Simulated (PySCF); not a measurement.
Gas-phase reaction: C2H5 + CH ⇌ C3H6 (cyclic)

Method: PySCF energies plus ideal-gas RRHO corrections (1 bar). 'Table' is the NASA 1993 thermochemical table (part measured, part estimated). † marks an energy on the PBE0/def2-TZVP geometry and frequencies; other levels use their own. 6-31G* has spherical d functions here. Open shells (unrestricted): C2H5 (multiplicity 2), CH (multiplicity 2); the rest are closed-shell singlets. Spin-orbit splitting is ignored; it lowers the true energy and changes the entropy of CH. B3LYP is the form with VWN-RPA correlation. The table's entry may be an old estimate for C2H5, CH (not checked at source). Warning, spin contamination: CH (B3LYP/def2-TZVP†, M06-2X/def2-TZVP†, PBE/def2-TZVP†, PBE0/def2-QZVP†).

| level | ΔH°(298 K), kJ |
|---|---|
| table | -662.7 |
| B3LYP/6-31G* | ___ |
| B3LYP/def2-TZVP† | -635.1 |
| M06-2X/def2-TZVP† | ___ |
| PBE/def2-TZVP† | -687.5 |
| PBE0/def2-QZVP† | ___ |

Question: Complete the blanks.

Answer: 
- B3LYP/6-31G*, ΔH°(298 K), kJ: -649.3
- M06-2X/def2-TZVP†, ΔH°(298 K), kJ: -680.2
- PBE0/def2-QZVP†, ΔH°(298 K), kJ: -676.4
